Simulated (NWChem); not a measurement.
|  | SMILES | formula | geometry optimised at |
|---|---|---|---|
| A | C[Si](C)(F)F | C2H6F2Si | PBE0/def2-SVP |
| B | [GeH3][O][SiH3] | GeSiH6O | PBE-D3(BJ)/def2-SVP |
| C | [Mo](=[O])([Cl])([OH])=[O] | MoHO3Cl | PBE0/def2-SVP |
| D | [F][Pb][Cl] | PbClF, singlet | PBE0/def2-SVP |

Task: Rank by dipole moment, lowest first, as NWChem gives it at B3LYP/def2-SVP; def2 core potentials past Kr. Flexible species stand in one conformer each, which need not be the lowest.

Result: B (1.26 D), A (2.45 D), C (2.94 D), D (4.46 D)
